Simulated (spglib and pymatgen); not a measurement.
Space group P2₁/c (No. 14); a = 7.4453 Å, b = 7.6284 Å, c = 15.0985 Å, α = γ = 90.00°, β = 101.88°

```json
[
 {"atom": "Si", "site": "4e", "symmetry": "1", "x": "0.3653", "y": "0.8697", "z": "0.0007"},
 {"atom": "Si", "site": "4e", "symmetry": "1", "x": "0.1994", "y": "0.6296", "z": "0.1657"},
 {"atom": "Si", "site": "4e", "symmetry": "1", "x": "0.0570", "y": "0.8614", "z": "0.3358"},
 {"atom": "S", "site": "4e", "symmetry": "1", "x": "0.4162", "y": "0.1142", "z": "0.0729"},
 {"atom": "S", "site": "4e", "symmetry": "1", "x": "0.9117", "y": "0.1314", "z": "0.0787"},
 {"atom": "S", "site": "4e", "symmetry": "1", "x": "0.4076", "y": "0.6376", "z": "0.0844"},
 {"atom": "S", "site": "4e", "symmetry": "1", "x": "0.7433", "y": "0.3590", "z": "0.2499"},
 {"atom": "S", "site": "4e", "symmetry": "1", "x": "0.0825", "y": "0.1106", "z": "0.4033"},
 {"atom": "S", "site": "4e", "symmetry": "1", "x": "0.2251", "y": "0.3801", "z": "0.2331"}
]
```

Task: List the strongest reflections for Cu Kα radiation (λ = 1.54184 Å).

Result: Simulated powder pattern, Cu Kα, λ = 1.54184 Å (kinematic, ideal powder, no thermal factors, no anomalous dispersion; the 30 strongest lines at most, above 1 %, up to 2θ = 90°):

```csv
2θ (°),d (Å),I/Imax (%),hkl
12.15,7.286,5.9,(100)
15.22,5.821,4.6,(-1 0 2)
16.83,5.269,32,(110)
17.00,5.214,22,(-1 1 1)
18.79,4.724,20,(102)
21.48,4.138,41,(013)
24.68,3.608,11,(-1 0 4)
29.49,3.029,51,(202)
29.62,3.016,100,(023)
30.62,2.919,5.1,(-1 2 3)
30.72,2.911,48,(-2 0 4)
31.78,2.815,3.9,(212)
32.94,2.719,4.1,(-2 1 4)
33.66,2.663,23,(-2 2 1)
36.49,2.462,7.0,(006)+(-3 0 2)
39.90,2.259,8.2,(033)
41.46,2.178,3.7,(302)
47.69,1.907,23,(040)
48.98,1.860,22,(-4 0 2)
49.67,1.835,38,(225)
51.27,1.782,36,(-2 2 7)
57.07,1.614,12,(242)
57.56,1.601,12,(421)
57.80,1.595,12,(-2 4 4)
59.01,1.565,11,(-4 2 5)
60.71,1.525,3.7,(208)
61.50,1.508,10.0,(029)+(046)
70.76,1.331,13,(-4 4 2)
77.53,1.231,4.0,(0 0 12)+(-6 0 4)
77.55,1.231,4.3,(063)
```

Structure: Materials Project mp-1194773, relaxed with DFT. Worked out with spglib and pymatgen to 0.01 Å.
